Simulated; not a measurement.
Eight cases of atomisation energy with Al to Br (electronic energies, kcal/mol), geometries: B3LYP-D3(BJ)/def2-TZVP. Functionals by the program in def2-TZVPD; columns hold the difference against the high level (AFQMC by cisd_afqmc): A = CCSD(T)/CBS(cc-pV(Q+d)Z,cc-pV(5+d)Z) + [CCSDT(Q) - CCSD(T)]/cc-pV(D+d)Z + core + X2C; B = CCSD(T)/CBS(cc-pV(T+d)Z,cc-pV(Q+d)Z) + [CCSDT(Q) - CCSD(T)]/cc-pV(D+d)Z + core + X2C; C = CCSD(T)/CBS(def2-TZVPP,def2-QZVPP) + [CCSDT(Q) - CCSD(T)]/def2-QZVPP + [FCI - CCSDT(Q)]/def2-SVP. The cases were drawn at random from those of this class that have a high level and all functionals, leaving out states under which another spin lies or may lie. Left out are anions, K, Ca, elements past Kr, ionisation of Li, Na and Mg, pi-pi* triplets of linear molecules and other triplets made from a closed-shell parent. Runs that doubt their state, and full CI more than 15 mEh from coupled cluster, are set aside; a case stays where another high level and all functionals remain. AFQMC serves as high level only in triple zeta or larger, with a steady walk, a bar under 0.8 kcal/mol and agreement with other high levels or trials where they ran; where none ran, an unstable determinant or (outside 3d species) a high T1 diagnostic also bars it, so strongly correlated cases are thinned. No case was kept or dropped by the size of a functional's miss. Each difference is the functional minus the high level; affinities count positive where energy is released, gaps as the second state minus the first. Open shells are spin-unrestricted; no spin-orbit coupling. Correlated methods leave the cores frozen. Rows without X2C or -DK are non-relativistic. CBS(X,Y): correlation extrapolated as X^-3, Hartree-Fock from the larger set (Q,5: extrapolated as (X+1)exp(-9√X)). A bracket is a step between two methods taken in the basis named. The functionals are non-relativistic, so their misses hold any scalar relativity. Double hybrids freeze cores in their MP2 part. '+ core + X2C': CCSD(T) terms for core correlation (cc-pwCVTZ, 1s frozen past Ne) and scalar relativity (cc-pVTZ-DK). Full CI freezes restricted core orbitals, also for open shells; the composite that ends in it estimates full CI at the basis-set limit. Where a partner has so few electrons that a lower coupled-cluster level is exact, that level stands in. The restricted determinant of C2H2Cl2 (C=C(Cl)Cl, singlet) is unstable towards broken spin symmetry in at least one set run. The spin of CH3AlF ([CH3][Al][F], doublet) was assumed, and the state is the lowest solution found for it. The spin of H2AlO2 ([OH][Al][OH], doublet) was assumed, and the state is the lowest solution found for it.

| case | level | value |
|---|---|---|
| CH3AlF (SMILES [Al]([F])[CH3], doublet) | B | 505.6 |
| AlO2H2 (SMILES [OH][Al][OH], doublet) | B | 429.4 |
| LiCl (SMILES [Li][Cl]) | C | 113.7 |
| SiNH4 (SMILES N[SiH2], doublet) | A | 422.4 |
| H5Si2O (SMILES [SiH3]O[SiH2], doublet) | B | 600.7 |
| SiCl3 (SMILES Cl[Si](Cl)Cl, doublet) | B | 276.7 |
| C2H2Cl2 (SMILES C=C(Cl)Cl) | B | 521.5 |
| CHClF (SMILES [CH](Cl)F, doublet) | A | 297.1 |

Problem. Predict the difference of PBE, B3LYP, B2PLYP for each case and sum up.

Solution. 
```tsv
case	PBE	B3LYP	B2PLYP
CH3AlF (SMILES [Al]([F])[CH3], doublet)	3.2	-5.9	-7.3
AlO2H2 (SMILES [OH][Al][OH], doublet)	1.0	-10.4	-9.3
LiCl (SMILES [Li][Cl])	-4.4	-4.8	-4.5
SiNH4 (SMILES N[SiH2], doublet)	2.3	1.2	-5.2
H5Si2O (SMILES [SiH3]O[SiH2], doublet)	-12.4	-7.4	-10.5
SiCl3 (SMILES Cl[Si](Cl)Cl, doublet)	4.6	-13.8	-9.2
C2H2Cl2 (SMILES C=C(Cl)Cl)	18.3	-9.9	-9.6
CHClF (SMILES [CH](Cl)F, doublet)	17.1	-2.4	-3.9
```
PBE: mean +3.7, mean absolute 7.9, median absolute 4.5, largest +18.3; B3LYP: mean -6.7, mean absolute 7.0, median absolute 6.7, largest -13.8; B2PLYP: mean -7.4, mean absolute 7.4, median absolute 8.2, largest -10.5 kcal/mol. PBE lies above in 6 and below in 2 of the eight.
